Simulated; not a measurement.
# Se on Rh(100): change of the work function, part 4 of 4

Aim: the work function of Rh(100) at several coverages of Se (bridge site), and the dipole that each adsorbate carries.

Plane-wave DFT, PBE-D3(BJ), built-in PAW.

So far, work function, upper face (eV): step 2 (the clean slab) 5.08; step 3 (17 atoms, coverage 0.25 ML, cell 2x2) 4.98; step 4 (18 atoms, coverage 0.5 ML, cell 2x2) 4.77; step 5 (5 atoms, coverage 1 ML, cell 1x1) 4.10.

## Step 7: The slab at 0.25 ML, atoms frozen

This step: plane-wave DFT, PBE-D3(BJ), built-in PAW.

System of this step: Se/Rh(100). The cell holds 17 atoms: 16 Rh and 1 Se. Its edges and angles: a = 5.374 Å, b = 5.374 Å, c = 26.055 Å, α = 90.0°, β = 90.0°, γ = 90.0°. Vacuum lies along c.

To see where the charge goes, the covered slab, the bare substrate and the adsorbate layer are each run at the same frozen positions and on the same grid.

Input file input.yaml:

```yaml
crystal:
  lattice:
    - [5.374011537, 0.0, 0.0]
    - [0.0, 5.374011537, 0.0]
    - [0.0, 0.0, 26.0547098075]
  atoms:
    - { symbol: Rh, position: [0.25, 0.25, 0.3454269906] }
    - { symbol: Rh, position: [0.0, 0.0, 0.4183504664] }
    - { symbol: Rh, position: [0.25, 0.2517146081, 0.4909492678] }
    - { symbol: Rh, position: [-0.0083815772, 0.0, 0.5634522201] }
    - { symbol: Rh, position: [0.25, 0.75, 0.3454269906] }
    - { symbol: Rh, position: [0.0, 0.5, 0.4183504664] }
    - { symbol: Rh, position: [0.25, 0.7482853919, 0.4909492678] }
    - { symbol: Rh, position: [0.0002601113, 0.5, 0.563157986] }
    - { symbol: Rh, position: [0.75, 0.25, 0.3454269906] }
    - { symbol: Rh, position: [0.5, 0.0, 0.4183504664] }
    - { symbol: Rh, position: [0.75, 0.2514706791, 0.4919480983] }
    - { symbol: Rh, position: [0.5083815772, 0.0, 0.5634522201] }
    - { symbol: Rh, position: [0.75, 0.75, 0.3454269906] }
    - { symbol: Rh, position: [0.5, 0.5, 0.4183504664] }
    - { symbol: Rh, position: [0.75, 0.7485293209, 0.4919480983] }
    - { symbol: Rh, position: [0.4997398887, 0.5, 0.563157986] }
    - { symbol: Se, position: [0.25, 0.0, 0.6351354493] }
kpoints:
  mp_grid: { grid: [6, 6, 1] }
hamiltonian:
  xc: pbe
  dispersion: d3bj
scf:
  occupations: { method: fermi_dirac, width: 0.1 }
  convergence: { dr2_threshold: 1.0e-08 }
efield:
  axis: 3
  dipole_correction: true
  ramp_position: 0.97
  ramp_width: 0.06
output:
  write_potential: true
  write_density: true
  volumetric_format: npy
```

Launch:

```
$ dft run input.yaml --threads 4 --pin off --max-ram 12288MiB --backend cpu --events-out ev --progress --plain --runs-dir out
```

Numbers of over 12 decimals in the logs are rounded to 6 here.

The program printed:

```text
[...]
Crystal: 17 atoms, lattice volume = 752.460 Å³
Basis set: ecut = 420 eV, 14623 PW (Γ)
Bands: 173, of which v1, the nominal top of the filled ones, is band 144 counted from 1 (143 counted from 0)
Symmetry: 4 space group operations
[...]
k-points: 16 of 36
[...]
SCF iter   1: F=—  HF=-107916.586061 eV  |F-HF|=—  |Δ(HF+E_count)|=         —  Δρ=7.10e-3  dr2=3.36e0  ethr=1.77e-3  p=0.029 e·Å  D=6.89e-3 V/Å  ΔV_dip=-0.18 eV  dr2_dipole=8.93e-1  V_vac-E_F(+/−)=4.63/4.81 eV  ⟨swp⟩=8.1  Hψ=11867  notcnv=0  defer=54
[...]
SCF iter  11: F=-107916.539178 eV  HF=-107916.539178 eV  |F-HF|=8.89e-9  |Δ(HF+E_count)|=   2.48e-8  Δρ=4.01e-7  dr2=9.77e-10  ethr=3.47e-12  p=0.013 e·Å  D=3.20e-3 V/Å  ΔV_dip=-0.08 eV  dr2_dipole=4.45e-12  V_vac-E_F(+/−)=4.98/5.06 eV  ⟨swp⟩=16.7  Hψ=9436  notcnv=0
SCF 1 converged in 11 iterations: F = -107916.539178 eV  dr2 = 9.77e-10
[...]
SCF converged after 11 iterations
Free energy (F): -107916.539178 eV
[...]
Internal energy: -107915.603519 eV  (E = F + TS)
E sigma→0 (E₀):  -107916.071349 eV
Entropy (-TS):   -0.935659 eV (-55.039 meV/atom)
Fermi energy:    3.419089 eV
Dipole field:    D = 0.003195 V/Å  (p = 0.013284 e·Å, saw-weighted, corrected)
Work function:   Φ+ = 4.9769 eV   Φ− = 5.0602 eV
[...]
--- Band table (eV; the first three rows and the last of 16) ---
  k-point 0: bands = [... 140 lower, 3.6033, 3.7646, 3.7656, 3.7970, 3.8291, 3.8778, 3.8865, 3.8919, ... 25 higher]
  k-point 1: bands = [... 140 lower, 3.4942, 3.5950, 3.6251, 3.6457, 3.6890, 3.7474, 3.7594, 3.8986, ... 25 higher]
  k-point 2: bands = [... 140 lower, 3.2758, 3.3767, 3.3966, 3.4715, 3.4730, 3.6031, 3.6826, 3.8127, ... 25 higher]
  k-point 15: bands = [... 140 lower, 2.4373, 2.4664, 2.5130, 2.9016, 2.9217, 2.9809, 2.9936, 3.0548, ... 25 higher]
```

Wall time 2.6 min (4 threads of Arm Neoverse N1, shared host); peak memory 3.7 GiB; 10 min of CPU time.

Numbers from this step:

| Quantity | Value |
| --- | --- |
| energy at zero smearing | -107916.0713 eV |
| work function, upper face | 4.977 eV |
| work function, lower face | 5.060 eV |
| dipole along the normal | 0.01328 e·Å |
| step between the vacuum levels | -0.08323 eV |

The work function of the upper face is 4.98 eV.

## Step 8: The substrate of the 0.25 ML cell alone

System of this step: Se/Rh(100), substrate alone, atoms held. The cell holds 16 atoms: 16 Rh. Cell: a = 5.374 Å, b = 5.374 Å, c = 26.055 Å, α = 90.0°, β = 90.0°, γ = 90.0°. Vacuum lies along c.

The second part, atoms unmoved.

Changes to input.yaml since step 7:

```diff
@@ -22,3 +22,2 @@
     - { symbol: Rh, position: [0.4997398887, 0.5, 0.563157986] }
-    - { symbol: Se, position: [0.25, 0.0, 0.6351354493] }
 kpoints:
```

The program printed:

```text
[...]
Crystal: 16 atoms, lattice volume = 752.460 Å³
Basis set: ecut = 420 eV, 14623 PW (Γ)
Bands: 164, of which v1, the nominal top of the filled ones, is band 136 counted from 1 (135 counted from 0)
Symmetry: 4 space group operations
[...]
k-points: 16 of 36
[...]
SCF iter   1: F=—  HF=-102445.003619 eV  |F-HF|=—  |Δ(HF+E_count)|=         —  Δρ=4.65e-3  dr2=5.45e-1  ethr=1.77e-3  p=0.004 e·Å  D=9.56e-4 V/Å  ΔV_dip=-0.02 eV  dr2_dipole=9.99e-4  V_vac-E_F(+/−)=4.74/4.76 eV  ⟨swp⟩=7.6  Hψ=10603  notcnv=0  defer=59
[...]
SCF iter  10: F=-102444.995512 eV  HF=-102444.995512 eV  |F-HF|=8.66e-9  |Δ(HF+E_count)|=   7.79e-8  Δρ=4.76e-7  dr2=1.47e-9  ethr=3.68e-12  p=0.000 e·Å  D=1.01e-4 V/Å  ΔV_dip=-0.00 eV  dr2_dipole=8.04e-11  V_vac-E_F(+/−)=5.06/5.07 eV  ⟨swp⟩=18.6  Hψ=8736  notcnv=0
SCF 1 converged in 10 iterations: F = -102444.995512 eV  dr2 = 1.47e-9
[...]
SCF converged after 10 iterations
Free energy (F): -102444.995512 eV
[...]
Internal energy: -102443.987739 eV  (E = F + TS)
E sigma→0 (E₀):  -102444.491626 eV
Entropy (-TS):   -1.007772 eV (-62.986 meV/atom)
Fermi energy:    2.967212 eV
Dipole field:    D = 0.000095 V/Å  (p = 0.000396 e·Å, saw-weighted, corrected)
Work function:   Φ+ = 5.0644 eV   Φ− = 5.0669 eV
[...]
--- Band table (eV; the first three rows and the last of 16) ---
  k-point 0: bands = [... 132 lower, 3.0198, 3.2687, 3.2702, 3.4196, 3.4284, 3.4322, 3.4389, 3.4498, ... 24 higher]
  k-point 1: bands = [... 132 lower, 3.0891, 3.1578, 3.1610, 3.1852, 3.2532, 3.2744, 3.2797, 3.3421, ... 24 higher]
  k-point 2: bands = [... 132 lower, 2.8793, 2.8982, 3.0132, 3.0238, 3.0295, 3.0777, 3.2046, 3.3264, ... 24 higher]
  k-point 15: bands = [... 132 lower, 2.0192, 2.0206, 2.0637, 2.0711, 2.5891, 2.6033, 2.6038, 2.6543, ... 24 higher]
```

Run time: 2.2 min. Hardware: 4 threads; peak memory 3.5 GiB; 8.8 min of CPU time.

This step gave:

```yaml
energy_at_zero_smearing: -102444.4916 eV
work_function_upper_face: 5.064 eV
dipole_along_the_normal: 3.96e-4 e·Å
```

The work function of the upper face is 5.06 eV.

## Step 9: The adsorbate layer of the 0.25 ML cell alone

System of this step: Se/Rh(100), adsorbate layer alone, atoms held. The cell holds 1 atom: 1 Se. Its edges and angles: a = 5.374 Å, b = 5.374 Å, c = 26.055 Å, α = 90.0°, β = 90.0°, γ = 90.0°. Vacuum lies along c.

The third part; a free layer of atoms may carry a moment, so spin is on.

input.yaml, the sections that differ from step 8:

```yaml
crystal:
  lattice:
    - [5.374011537, 0.0, 0.0]
    - [0.0, 5.374011537, 0.0]
    - [0.0, 0.0, 26.0547098075]
  atoms:
    - { symbol: Se, position: [0.25, 0.0, 0.6351354493], spin: 1.0 }
magnetization:
  spin_polarized: true
# kpoints, hamiltonian, scf, efield, output: as in step 8
```

The program printed:

```text
[...]
Crystal: 1 atoms, lattice volume = 752.460 Å³
Basis set: ecut = 420 eV, 14623 PW (Γ)
Bands: 13, of which v1, the nominal top of the filled ones, is band 8 counted from 1 (7 counted from 0)
Symmetry: 8 space group operations
k-points: 10 of 36
[...]
Starting moments: Σ|m| = 1 μB on 1 of 1 site
[...]
SCF iter  19: F=—  HF=-5466.933586 eV  |F-HF|=—  |Δ(HF+E_count)|=   3.03e-2  Δρ=5.75e-3 (↑5.75e-3 ↓5.69e-3)  dr2=1.07e0  dr2_m=6.23e-4  M=2.000 μB ∫|m|=2.078 μB  β_m=1.20  ethr=1.13e-6  p=0.000 e·Å  D=3.07e-6 V/Å  ΔV_dip=-0.00 eV  dr2_dipole=1.82e-10  V_vac-E_F(+/−)=5.72/5.72 eV  ⟨swp⟩=3.0  Hψ=470  notcnv=0
[...]
spin-set hold released at iteration 19 (site moments' squared step at or under half its running peak, from the soft ceiling on): the magnetisation degrees of freedom join the quasi-Newton model from the next iteration; the mixer history was flushed
SCF iter  20: F=—  HF=-5466.668759 eV  |F-HF|=—  |Δ(HF+E_count)|=   2.65e-1  Δρ=3.51e-3 (↑3.51e-3 ↓3.34e-3)  dr2=3.99e-1  dr2_m=8.84e-5  M=2.000 μB ∫|m|=2.076 μB  β_m=1.20  ethr=1.13e-6  p=0.000 e·Å  D=2.67e-7 V/Å  ΔV_dip=-0.00 eV  dr2_dipole=5.40e-11  V_vac-E_F(+/−)=5.73/5.73 eV  ⟨swp⟩=4.5  Hψ=708  notcnv=0  κ⁻¹=1.0e0(r=1)
density mixer auto → broyden: gapped, with many states about μ (density of states about μ 1.30 of a free-electron gas's, 38 screened modes)
SCF iter  21: F=—  HF=-5466.548779 eV  |F-HF|=—  |Δ(HF+E_count)|=   1.20e-1  Δρ=2.75e-3 (↑2.18e-4 ↓2.75e-3)  dr2=5.94e-2  dr2_m=1.20e-2  M=1.999 μB ∫|m|=2.063 μB  β_m=1.20  ethr=1.13e-6  p=-0.000 e·Å  D=-3.63e-6 V/Å  ΔV_dip=0.00 eV  dr2_dipole=2.90e-11  V_vac-E_F(+/−)=5.83/5.83 eV  ⟨swp⟩=4.0  Hψ=894  notcnv=0  κ⁻¹=2.9e-3(r=2)
[...]
SCF iter  32: F=-5466.577098 eV  HF=-5466.577098 eV  |F-HF|=4.22e-9  |Δ(HF+E_count)|=   7.11e-8  Δρ=2.91e-7 (↑8.04e-8 ↓2.91e-7)  dr2=7.41e-10  dr2_m=1.51e-10  M=2.000 μB ∫|m|=2.065 μB  ethr=7.76e-12  p=-0.000 e·Å  D=-1.03e-6 V/Å  ΔV_dip=0.00 eV  dr2_dipole=3.48e-17  V_vac-E_F(+/−)=5.65/5.65 eV  ⟨swp⟩=1.0  Hψ=910  notcnv=0
SCF 1 converged in 32 iterations: F = -5466.577098 eV  dr2 = 7.41e-10
[...]
this state was not tested for a lower state beside it, because the mixer in use, unlike msr1, does not test its closes by its own steps (another_mixer; see scf.mixing.algorithm and scf.lower_state_search)
SCF converged after 32 iterations
Magnetization: 2.0000 μB (9.0000 up, 7.0000 down)
Absolute magnetization: 2.0044 μB (∫|ρ↑−ρ↓|, with the PAW one-centre terms)
[...]
Per-site moments (μB) at R_I (Å): [(1.965316, 2.216780)]
Free energy (F): -5466.577098 eV
[...]
Internal energy: -5466.415098 eV  (E = F + TS)
E sigma→0 (E₀):  -5466.496098 eV
Entropy (-TS):   -0.162000 eV (-162.000 meV/atom)
Fermi energy:    -5.222195 eV
Dipole field:    D = -0.000001 V/Å  (p = -0.000004 e·Å, saw-weighted, corrected)
Work function:   Φ+ = 5.6498 eV   Φ− = 5.6498 eV
[...]
--- Band table (eV; the first three rows and the last of 20) ---
  k-point 0 ↑: bands = [... 4 lower, -52.5839, -17.4795, -6.8683, -6.4847, -6.4847, -0.8926, 0.2129, 0.4555, ... 1 higher]
  k-point 1 ↑: bands = [... 4 lower, -52.5839, -17.4775, -6.8612, -6.5450, -6.4794, -0.6898, 0.3310, 0.6035, ... 1 higher]
  k-point 2 ↑: bands = [... 4 lower, -52.5839, -17.4736, -6.8469, -6.6593, -6.4687, -0.1570, 0.6675, 1.0431, ... 1 higher]
  k-point 9 ↓: bands = [... 4 lower, -52.4093, -15.8816, -5.2882, -5.2882, -5.0341, 1.3565, 2.3120, 2.3120, ... 1 higher]
```

Wall time 21 s (4 threads); peak memory 0.89 GiB; 80 s of CPU time.

This step gave:

```yaml
energy_at_zero_smearing: -5466.4961 eV
total_moment: 2.000 μB
site_moments: 1.965 μB
work_function_upper_face: 5.650 eV
dipole_along_the_normal: -4.28e-6 e·Å
```

Site moment by atom:

| atom | site moment (μB) |
| --- | --- |
| Se1 | 1.97 |

The free layer carries a moment of 2.0 μB a cell.

## Step 10: Where the charge went at 0.25 ML

This step: plane-wave DFT, PBE-D3(BJ), built-in PAW; density difference on adsorption.

The densities of the parts are taken from that of the whole and averaged over planes; the first moment of what is left gives the step in the potential.

This step gave:

```
largest charge moved                 : -0.003116 e/Å²
potential step from the moved charge : -0.07997 eV
```

The electron density difference oscillates, so the rows of the table below give means over windows of 0.5 Å about each position, cut where the curve ends. Its maxima inside the range that stand out by 2 % of the span (Å: e/Å³): 8.97: 6.4e-4, 10.28: 4.5e-4, 11.44: 4.7e-4, 12.59: 6.4e-4, 13.17: 0.00213, 14.76: 0.00561, 15.78: 0.0104, 17.37: 7.7e-4. Its minima: 9.41: -3.6e-4, 10.86: -5.1e-4, 12.16: -2.6e-4, 12.74: -1.0e-4, 13.90: -0.00354, 15.05: -0.00835, 16.65: -0.00443, 17.95: -4.1e-4.

Planar mean, whole system less its parts. The electron density difference by z; means over each step:

z (Å), electron density difference (e/Å³) and a bar from the least value:
```
      5.0     0.0000 ###########
      5.5     0.0000 ###########
      6.0     0.0000 ###########
      6.5     0.0000 ###########
      7.0     0.0000 ###########
      7.5     0.0000 ###########
      8.0    -0.0001 ###########
      8.5    -0.0001 ###########
      9.0     0.0003 ############
      9.5    -0.0003 ###########
     10.0     0.0002 ############
     10.5     0.0001 ############
     11.0    -0.0002 ###########
     11.5     0.0003 ############
     12.0    -0.0001 ###########
     12.5     0.0003 ############
     13.0     0.0010 ###############
     13.5    -0.0001 ###########
     14.0    -0.0033 ##
     14.5     0.0010 ##############
     15.0    -0.0038 
     15.5     0.0033 #####################
     16.0     0.0061 ##############################
     16.5    -0.0029 ###
     17.0    -0.0013 #######
     17.5     0.0003 ############
     18.0    -0.0004 ##########
     18.5    -0.0002 ###########
     19.0    -0.0001 ###########
     19.5     0.0000 ###########
     20.0     0.0000 ###########
     20.5     0.0000 ###########
     21.0     0.0000 ###########
```

The electrons moved below z oscillates, so the rows of the table below give means over windows of 1 Å about each position, cut where the curve ends. Its maxima inside the range that stand out by 2 % of the span (Å: e/Å²): 9.1: 6.5e-5, 10.4: 1.0e-4, 13.5: 0.00101, 14.8: -1.7e-5, 16.2: 0.00240, 17.5: 4.1e-4. Its minima: 8.7: -1.2e-4, 9.8: -9.1e-5, 11.0: -7.9e-5, 14.5: -0.00157, 15.3: -0.00312, 17.1: 1.4e-4.

Planar mean, whole system less its parts. Table of electrons moved below z by z; means over each step:

| z (Å) | electrons moved below z (e/Å²) |
| --- | --- |
| 4 | 9.6e-8 |
| 5 | 6.4e-7 |
| 6 | 3.9e-6 |
| 7 | 9.8e-6 |
| 8 | -4.6e-5 |
| 9 | -2.6e-5 |
| 10 | -2.2e-5 |
| 11 | -4.3e-6 |
| 12 | 9.3e-5 |
| 13 | 5.1e-4 |
| 14 | -3.6e-4 |
| 15 | -0.00151 |
| 16 | 0.00101 |
| 17 | 4.8e-4 |
| 18 | 2.6e-4 |
| 19 | 4.3e-5 |
| 20 | 4.0e-6 |
| 21 | 5.9e-7 |
| 22 | 3.5e-7 |
| 23 | 3.3e-7 |
| 24 | 3.3e-7 |
| 25 | 3.3e-7 |

## Step 11: The same run with other settings

This step: plane-wave DFT, PBE-D3(BJ), built-in PAW.

System of this step: Se/Rh(100). The cell holds 5 atoms: 4 Rh and 1 Se. Its edges and angles: a = 2.687 Å, b = 2.687 Å, c = 26.055 Å, α = 90.0°, β = 90.0°, γ = 90.0°. Vacuum lies along c.

An input spoilt on purpose, to show how the run answers: it repeats the earlier run at 1 ML with efield.ramp_width from 0.06 to 0.9, and scf.max_iter set to 80.

Input file input.yaml:

```yaml
crystal:
  lattice:
    - [2.6870057685, 0.0, 0.0]
    - [0.0, 2.6870057685, 0.0]
    - [0.0, 0.0, 26.0547098075]
  atoms:
    - { symbol: Rh, position: [0.5, 0.5, 0.3454269906] }
    - { symbol: Rh, position: [0.0, 0.0, 0.4183504664] }
    - { symbol: Rh, position: [0.5, 0.5, 0.4915489187] }
    - { symbol: Rh, position: [0.0, 0.0, 0.5624351524] }
    - { symbol: Se, position: [0.5, 0.0, 0.6545730094] }
kpoints:
  mp_grid: { grid: [11, 11, 1] }
hamiltonian:
  xc: pbe
  dispersion: d3bj
scf:
  occupations: { method: fermi_dirac, width: 0.1 }
  convergence: { dr2_threshold: 1.0e-08 }
  max_iter: 80
efield:
  axis: 3
  dipole_correction: true
  ramp_position: 0.97
  ramp_width: 0.9
relax:
  f_tol: 0.02
  max_steps: 60
  constraints: [{ sites: [0, 1] }]
output:
  bader: true
  write_potential: true
  write_density: true
  volumetric_format: npy
```

The program printed:

```text
The last accepted step is kept in <dir> (removed where the run ends without a failure and the disk answers)
Engine: dft, aarch64-unknown-linux-gnu
Pseudopotentials: kind: paw
Pseudopotential: Rh, paw, valence charge 17, recommended cutoff 420 eV (normal), Rh.paw
Pseudopotential: Se, paw, valence charge 16, recommended cutoff 420 eV (normal), Se.paw
Functional definition: PBE
  parameter kappa = 0.804
  parameter beta = 0.066725
  exchange = pbe_x(kappa = kappa, mu = beta*pi^2/3)
  correlation = pbe_c(beta = beta)
Crystal: 5 atoms, lattice volume = 188.115 Å³
Basis set: ecut = 420 eV, 3699 PW (Γ), exchange–correlation on 36×36×360 points (8 copies of the dense FFT grid, shifted against one another)
Bands: 51, of which v1, the nominal top of the filled ones, is band 42 counted from 1 (41 counted from 0)
Symmetry: 4 space group operations
Space group: Pmm2 (ITA 25), of the structure as read, at distance tolerance 5.7e-5 Å
k-points: 36 of 121
Non-local potential: Rh, projectors of the file, l = 0: 3, l = 1: 2, l = 2: 2, l = 3: 1
Non-local potential: Se, projectors of the file, l = 0: 2, l = 1: 2, l = 2: 3, l = 3: 1
PAW form: soft (Blöchl's): semilocal exchange-correlation on the pseudo side does not see the compensation charge
PAW one-centre angular grid: Rh, 590 points (default); XC on 64 Gauss nodes
PAW one-centre angular grid: Se, 590 points (default); XC on 64 Gauss nodes
Initial density: superposition of atomic densities (neutral atoms: chi_scale 0, normalization atom), corrected by the library's trained network
Initial wavefunctions: pseudopotential atomic-orbital guess
Functional: x = pbe(κ = 0.804, μ = 0.219515), c = pbe(β = 0.066725)
Error: efield: ion 0 (Rh) at fractional coordinate 0.3454 along the field axis lies inside the sawtooth ramp with 2 of the planes that the density is read on at each end, [0.9589, 0.8811] — the ramp must sit in vacuum (an ion there feels the fictitious reversed slope); set or move the ramp (efield.ramp_position / ramp_width) or move the geometry
```

Wall time 0.3 s (4 threads); peak memory 0.35 GiB.

The run ended with an error.

The program's message: “Error: efield: ion 0 (Rh) at fractional coordinate 0.3454 along the field axis lies inside the sawtooth ramp with 2 of the planes that the density is read on at each end, [0.9589, 0.8811] — the ramp m …”

The fault put into the input: a ramp so wide that it reaches the atoms.

## Step 12: A changed input

System of this step: Rh(100). The cell holds 4 atoms: 4 Rh. Cell: a = 2.687 Å, b = 2.687 Å, c = 23.700 Å, α = 90.0°, β = 90.0°, γ = 90.0°. Vacuum lies along c.

An input spoilt on purpose, to show how the run answers: it repeats the earlier run at 0 ML with efield.axis from 3 to 0, and scf.max_iter set to 100.

Input file input.yaml:

```yaml
crystal:
  lattice:
    - [2.6870057685, 0.0, 0.0]
    - [0.0, 2.6870057685, 0.0]
    - [0.0, 0.0, 23.7]
  atoms:
    - { symbol: Rh, position: [0.5, 0.5, 0.3797468354] }
    - { symbol: Rh, position: [0.0, 0.0, 0.4599156118] }
    - { symbol: Rh, position: [0.5, 0.5, 0.5400843882] }
    - { symbol: Rh, position: [0.0, 0.0, 0.6202531646] }
kpoints:
  mp_grid: { grid: [11, 11, 1] }
hamiltonian:
  xc: pbe
  dispersion: d3bj
scf:
  occupations: { method: fermi_dirac, width: 0.1 }
  convergence: { dr2_threshold: 1.0e-08 }
  max_iter: 100
efield:
  axis: 0
  dipole_correction: true
  ramp_position: 0.97
  ramp_width: 0.06
relax:
  f_tol: 0.02
  max_steps: 60
  constraints: [{ sites: [0, 1] }]
output:
  write_potential: true
  write_density: true
  volumetric_format: npy
```

The program printed:

```text
Error: invalid value for `efield.axis`: must be in [1, 3]; got 0
```

Elapsed: 0.03 s, on 4 threads; peak memory 0.031 GiB.

The run ended with an error.

The program's message: “Error: invalid value for `efield.axis`: must be in [1, 3]; got 0”

The fault put into the input: an axis of 0, outside the range 1 to 3.

## Step 13: Results

| Item | Value |
| --- | --- |
| work function of the clean face | 5.08 eV |
| work function at 0.25 ML | 4.98 eV |
| work function at 0.5 ML | 4.77 eV |
| work function at 1 ML | 4.10 eV |
| dipole per adsorbate at 0.25 ML, positive end outwards | 0.07 D |
| step of the potential from the moved charge at 0.25 ML, upper less lower side, atoms held | -0.0800 eV |

What this shows: At the lowest coverage Se changes the work function of Rh(100) by under 0.15 eV, within the error of so thin a slab; the largest change, -0.98 eV, comes at higher coverage. At the highest coverage the adsorbates are pressed to about 2.7 Å, closer than unbonded atoms of this kind usually come, so a real layer may not reach it. The slab has 4 layers, at the tabulated experimental lattice constant, one starting site was run, and quantum-size effects of a slab this thin can reach one or two tenths of an eV.

[Logs are printed without paths, hosts, clocks, repeated set-up lines and the standing remarks that a program may print on its own settings, such as how far it seeks lower states.]

[Hosts, paths, dates, database ids (printed as entryN), source tags and the programs' standing remarks are cut or masked in the printed files.]

[Maps of the electrostatic potential energy from the program leave out the sawtooth potential of an applied field or a dipole correction, so their vacuum need not be flat; planar profiles and work functions include it.]
